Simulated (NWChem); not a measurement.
System: C$_{2}$H$_{4}$BFO$_{2}$; SMILES O=CB(CO)F

Here is an NWChem input.

```
start job
memory heap 200 mb stack 700 mb global 900 mb
geometry units angstroms noautosym nocenter noautoz
  O     -0.941520    -2.112182     0.217760
  C      0.167539    -1.629347     0.271423
  B      0.394169    -0.035768     0.167425
  F      1.636625     0.403065     0.226246
  C     -0.828142     0.921377     0.004588
  O     -0.453027     2.264869    -0.073535
  H      1.064619    -2.297940     0.395960
  H     -1.513404     0.693567     0.852919
  H     -1.389068     0.557377    -0.886359
  H     -1.244489     2.801611    -0.171963
end
basis spherical
  * library 6-311g**
end
dft
  xc b3lyp
  iterations 150
end
property
  shielding 9 1 2 3 4 5 6 7 8 10
  efieldgrad
end
task dft property
```

Structure relaxed at the PBE0/def2-SVP level.

GIAO values for the isolated, static molecule; σ is the absolute isotropic shielding, δ = σ(reference) − σ with the isolated reference molecule computed at the same levels (13C: tetramethylsilane, 19F: trichlorofluoromethane, 1H: tetramethylsilane, 17O: water).

Atoms are numbered as in the input.

**Question.** Predict the main results of this run. (B3LYP/6-311G** (spherical d), GIAO.) Quantities: δ C2 (ppm); δ F4 (ppm); δ C5 (ppm); δ O6 (ppm); δ H7 (ppm); δ H8 (ppm); δ H10 (ppm).

**Answer.** 
```yaml
"δ C2 (ppm)": 232.3
"δ F4 (ppm)": -42.1
"δ C5 (ppm)": 57.2
"δ O6 (ppm)": 6.3
"δ H7 (ppm)": 11.29
"δ H8 (ppm)": 3.87
"δ H10 (ppm)": -0.55
```
